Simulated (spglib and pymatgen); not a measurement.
```yaml
crystal:
  lattice:
    - [-2.00390, 2.00390, 6.97954]
    - [2.00390, -2.00390, 6.97954]
    - [2.00390, 2.00390, -6.97954]
  atoms:
    - { symbol: Nd, position: [0.66537, 0.66537, 0.00000] }
    - { symbol: Nd, position: [0.33463, 0.33463, 0.00000] }
    - { symbol: Bi, position: [0.00000, 0.00000, 0.00000] }
    - { symbol: O, position: [0.75000, 0.25000, 0.50000] }
    - { symbol: O, position: [0.25000, 0.75000, 0.50000] }
```

Problem. Write the same structure as an XYZ file.

Solution. 
```xyz
5
Lattice="-2.0039 2.0039 6.9795 2.0039 -2.0039 6.9795 2.0039 2.0039 -6.9795" Properties=species:S:1:pos:R:3 pbc="T T T"
Nd     0.0000     0.0000     9.2879
Nd     0.0000     0.0000     4.6711
Bi     0.0000     0.0000     0.0000
O      0.0000     2.0039     3.4898
O      2.0039     0.0000     3.4898
```

The structure is the DFT-relaxed one (GGA, GGA+U or r2SCAN) of Materials Project entry mp-973451. Analysis: spglib and pymatgen, 0.01 Å.
